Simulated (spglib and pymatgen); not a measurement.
Space group C2/c (No. 15); a = 11.522 Å, b = 10.085 Å, c = 12.502 Å, α = γ = 90.00°, β = 112.89°

| atom | site | symmetry | x | y | z |
|---|---|---|---|---|---|
| Ho | 8f | 1 | 0.3195 | 0.0713 | 0.1128 |
| Ho | 8f | 1 | 0.0749 | 0.1379 | 0.6229 |
| Ho | 8f | 1 | 0.1806 | 0.1594 | 0.3828 |
| Se | 8f | 1 | 0.0723 | 0.1456 | 0.1268 |
| Se | 8f | 1 | 0.0803 | 0.5855 | 0.1411 |
| Se | 8f | 1 | 0.3263 | 0.3672 | 0.1279 |
| N | 8f | 1 | 0.2424 | 0.1329 | 0.5759 |

### Question
Do the factor-group analysis of the Γ-point phonons.

### Answer
Point group 2/m, 28 atoms in the primitive cell, 84 modes. Γ = 21Ag + 21Bg + 21Au + 21Bu. Acoustic: Au + 2Bu. IR active: 20Au + 19Bu. Raman active: 21Ag + 21Bg. Silent: none. (Labels as in phonopy's character tables, standard setting.)

Structure: Materials Project mp-607806, relaxed with DFT. Worked out with spglib and pymatgen to 0.01 Å.
